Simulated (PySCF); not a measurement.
Gas-phase reaction: BF₃ + 3 HF + NF₃ = BF₃.NH₃ + 6 F

Energies from PySCF, thermal terms from the rigid-rotor harmonic-oscillator model, ideal gas at 1 bar. † marks an energy on the PBE0/def2-TZVP geometry and frequencies; other levels use their own. MP2 and CCSD(T) freeze the core. 6-31G* has spherical d functions here. Open shells (unrestricted): F (multiplicity 2, electronic degeneracy 6); the rest are closed-shell singlets. Spin-orbit splitting is ignored; it lowers the true energy and changes the entropy of F. B3LYP is the form with VWN-RPA correlation. Adducts (BF₃.NH₃) have no counterpoise correction, and HF, PBE, BLYP, B3LYP and PBE0 lack dispersion. BF₃.NH₃: computed as isolated molecules; such fragments, hydroxides, amides, oligomers or adducts are transient or little studied in the gas. MP2 isn't extrapolated to the basis-set limit; its ΔH°(298 K) is 1202.1 kJ in def2-SVP and 1359.9 kJ in def2-TZVPP. CCSD(T) isn't extrapolated to the basis-set limit; its ΔH°(298 K) is 1095.4 kJ in def2-SVP and 1233.4 kJ in def2-TZVPP. The harmonic model lacks anharmonicity and excited electronic states, which grow with temperature; levels with a mode under 35 cm⁻¹ are left out. Internal rotation in BF₃.NH₃ is treated as a harmonic vibration of one conformer, which makes the entropy rough.

ΔH° and ΔS° at 298 K: B3LYP/6-31G* 1196 kJ, 228 J/K; CCSD(T)/def2-SVP† 1095 kJ, 229 J/K; CCSD(T)/def2-TZVPP† 1233 kJ, 229 J/K; M06-2X/def2-TZVP† 1261 kJ, 229 J/K; MP2/def2-SVP† 1202 kJ, 229 J/K; MP2/def2-TZVPP† 1360 kJ, 229 J/K.

Task: With the heat capacities included, give log10 K (1 bar) at 800, 1600, 1800, 2000, 2500 K from B3LYP/6-31G*, CCSD(T)/def2-SVP†, CCSD(T)/def2-TZVPP†, M06-2X/def2-TZVP†, MP2/def2-SVP†, MP2/def2-TZVPP†.

Result: 
```json
[
 {"T (K)": "800", "B3LYP/6-31G*": "-65.8", "CCSD(T)/def2-SVP†": "-59.2", "CCSD(T)/def2-TZVPP†": "-68.2", "M06-2X/def2-TZVP†": "-70.0", "MP2/def2-SVP†": "-66.2", "MP2/def2-TZVPP†": "-76.5"},
 {"T (K)": "1600", "B3LYP/6-31G*": "-26.2", "CCSD(T)/def2-SVP†": "-22.8", "CCSD(T)/def2-TZVPP†": "-27.3", "M06-2X/def2-TZVP†": "-28.2", "MP2/def2-SVP†": "-26.3", "MP2/def2-TZVPP†": "-31.4"},
 {"T (K)": "1800", "B3LYP/6-31G*": "-21.7", "CCSD(T)/def2-SVP†": "-18.7", "CCSD(T)/def2-TZVPP†": "-22.7", "M06-2X/def2-TZVP†": "-23.5", "MP2/def2-SVP†": "-21.8", "MP2/def2-TZVPP†": "-26.4"},
 {"T (K)": "2000", "B3LYP/6-31G*": "-18.1", "CCSD(T)/def2-SVP†": "-15.4", "CCSD(T)/def2-TZVPP†": "-19.0", "M06-2X/def2-TZVP†": "-19.7", "MP2/def2-SVP†": "-18.2", "MP2/def2-TZVPP†": "-22.3"},
 {"T (K)": "2500", "B3LYP/6-31G*": "-11.6", "CCSD(T)/def2-SVP†": "-9.4", "CCSD(T)/def2-TZVPP†": "-12.3", "M06-2X/def2-TZVP†": "-12.9", "MP2/def2-SVP†": "-11.6", "MP2/def2-TZVPP†": "-14.9"}
]
```
